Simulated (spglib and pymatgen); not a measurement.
```
RbFe2S3
1.0
    4.61254    -5.72891     0.00000
    4.61254     5.72891     0.00000
    0.00000     0.00000     5.48385
Rb Fe S
2 4 6
Direct
  0.32760   0.67240   0.25000
  0.67240   0.32760   0.75000
  0.14484   0.14484   0.50000
  0.85516   0.85516   0.50000
  0.85516   0.85516   0.00000
  0.14484   0.14484   0.00000
  0.61680   0.83548   0.75000
  0.38320   0.16452   0.25000
  0.83548   0.61680   0.25000
  0.16452   0.38320   0.75000
  0.11329   0.88671   0.75000
  0.88671   0.11329   0.25000
```

Q: Determine the space group and list the independent atoms.

A: Orthorhombic, point group mmm, Pearson symbol oS24; the primitive cell holds 12 atoms. Sites, in one of the equivalent choices of origin:

Space group Cmcm (No. 63); a = 9.225 Å, b = 11.458 Å, c = 5.484 Å, α = 90.00°, β = 90.00°, γ = 90.00°

| atom | site | symmetry | x | y | z |
|---|---|---|---|---|---|
| Rb | 4c | m2m | 0.0000 | 0.6724 | 0.2500 |
| Fe | 8e | 2.. | 0.1448 | 0.0000 | 0.0000 |
| S | 8g | ..m | 0.2261 | 0.3907 | 0.2500 |
| S | 4c | m2m | 0.0000 | 0.1133 | 0.2500 |

Coordinates from mp-3787 of the Materials Project (computed, not measured). Worked out with spglib and pymatgen to 0.01 Å.
